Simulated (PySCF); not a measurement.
Gas-phase reaction: 2 TiCl3NH2 + 3 Cl2 = 2 TiCl4 + 4 HCl + N2

Method: PySCF energies plus ideal-gas RRHO corrections (1 bar). † marks an energy on the PBE0/def2-TZVP geometry and frequencies; other levels use their own. CCSD(T) freezes the core. All species are closed-shell singlets. B3LYP is the form with VWN-RPA correlation. TiCl3NH2: computed as isolated molecules; such fragments, hydroxides, amides, oligomers or adducts are transient or little studied in the gas. CCSD(T) isn't extrapolated to the basis-set limit. Warning, large T1 diagnostic: TiCl4, TiCl3NH2 (CCSD(T)/def2-SVP†).

```
level               ΔH°(298 K), kJ
------------------  --------------
B3LYP/def2-TZVP†        (withheld)
BLYP/def2-TZVP†         (withheld)
CCSD(T)/def2-SVP†       (withheld)
PBE/def2-SVP                  -557
PBE0/def2-QZVP†               -536
PBE0/def2-SVP†                -580
LDA/def2-TZVP†          (withheld)
ωB97M-V/def2-TZVP†            -555
```

### Question
What belongs in the gaps?

### Answer

- B3LYP/def2-TZVP†, ΔH°(298 K), kJ: -561
- BLYP/def2-TZVP†, ΔH°(298 K), kJ: -561
- CCSD(T)/def2-SVP†, ΔH°(298 K), kJ: -691
- LDA/def2-TZVP†, ΔH°(298 K), kJ: -450
